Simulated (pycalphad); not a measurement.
Source of the numbers: pycalphad with the COST 507 light-alloy database (1999); pressure 1 atm. The database dates from 1999; later assessments differ in places, in temperatures and in the compounds included. Phase fractions are per mole of atoms.

### Question
Give the equilibrium state of Al-11.88Fe-3.634Mn (wt.%) at 327 °C.

### Answer
fcc, fraction 0.502, with <0.01 Fe, <0.01 Mn wt.%; AL6MN, fraction 0.383, with 17.2 Fe, 8.4 Mn wt.%; AL13FE4, fraction 0.115, with 37.0 Fe, 1.9 Mn wt.%.

### Question
Give the equilibrium state of Al-11.88Fe-3.634Mn (wt.%) at 827 °C.

### Answer
liquid, fraction 0.813, with 5.5 Fe, 3.4 Mn wt.%; AL13FE4, fraction 0.187, with 34.9 Fe, 4.5 Mn wt.%.

Database names, with the compositions (at.%) that they take in these runs: AL13FE4: Al 76 Fe 20-23 Mn 1-4; AL6MN: Al 86 Fe 6-10 Mn 4-8.
